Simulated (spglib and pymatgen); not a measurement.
**Sm₂Ge₅Rh₃ in C2/c**

Space group C2/c (No. 15); a = 11.6308 Å, b = 12.1849 Å, c = 5.9884 Å, α = γ = 90.00°, β = 119.44°

| atom | site | symmetry | x | y | z |
|---|---|---|---|---|---|
| Sm | 8f | 1 | 0.2694 | 0.1362 | 0.2671 |
| Ge | 8f | 1 | 0.1656 | 0.0970 | 0.6665 |
| Ge | 4e | 2 | 0.0000 | 0.2135 | 0.2500 |
| Ge | 4e | 2 | 0.0000 | 0.5069 | 0.2500 |
| Ge | 4e | 2 | 0.0000 | 0.2226 | 0.7500 |
| Rh | 8f | 1 | 0.1015 | 0.3584 | 0.1156 |
| Rh | 4e | 2 | 0.0000 | 0.0014 | 0.2500 |

Question: Expand the sites to the full conventional cell.

Answer: 40 atoms, in fractional coordinates:

```tsv
atom	x	y	z
Sm	0.2306	0.3638	0.7329
Sm	0.2306	0.6362	0.2329
Sm	0.2694	0.1362	0.2671
Sm	0.2694	0.8638	0.7671
Sm	0.7306	0.1362	0.2329
Sm	0.7306	0.8638	0.7329
Sm	0.7694	0.3638	0.7671
Sm	0.7694	0.6362	0.2671
Ge	0.1656	0.0970	0.6665
Ge	0.1656	0.9030	0.1665
Ge	0.3344	0.4030	0.3335
Ge	0.3344	0.5970	0.8335
Ge	0.6656	0.4030	0.1665
Ge	0.6656	0.5970	0.6665
Ge	0.8344	0.0970	0.8335
Ge	0.8344	0.9030	0.3335
Ge	0.0000	0.2135	0.2500
Ge	0.0000	0.7865	0.7500
Ge	0.5000	0.2865	0.7500
Ge	0.5000	0.7135	0.2500
Ge	0.0000	0.4931	0.7500
Ge	0.0000	0.5069	0.2500
Ge	0.5000	0.0069	0.2500
Ge	0.5000	0.9931	0.7500
Ge	0.0000	0.2226	0.7500
Ge	0.0000	0.7774	0.2500
Ge	0.5000	0.2774	0.2500
Ge	0.5000	0.7226	0.7500
Rh	0.1015	0.3584	0.1156
Rh	0.1015	0.6416	0.6156
Rh	0.3985	0.1416	0.8844
Rh	0.3985	0.8584	0.3844
Rh	0.6015	0.1416	0.6156
Rh	0.6015	0.8584	0.1156
Rh	0.8985	0.3584	0.3844
Rh	0.8985	0.6416	0.8844
Rh	0.0000	0.0014	0.2500
Rh	0.0000	0.9986	0.7500
Rh	0.5000	0.4986	0.7500
Rh	0.5000	0.5014	0.2500
```

Structure: Materials Project mp-1190112, relaxed with DFT. Analysis: spglib and pymatgen, 0.01 Å.
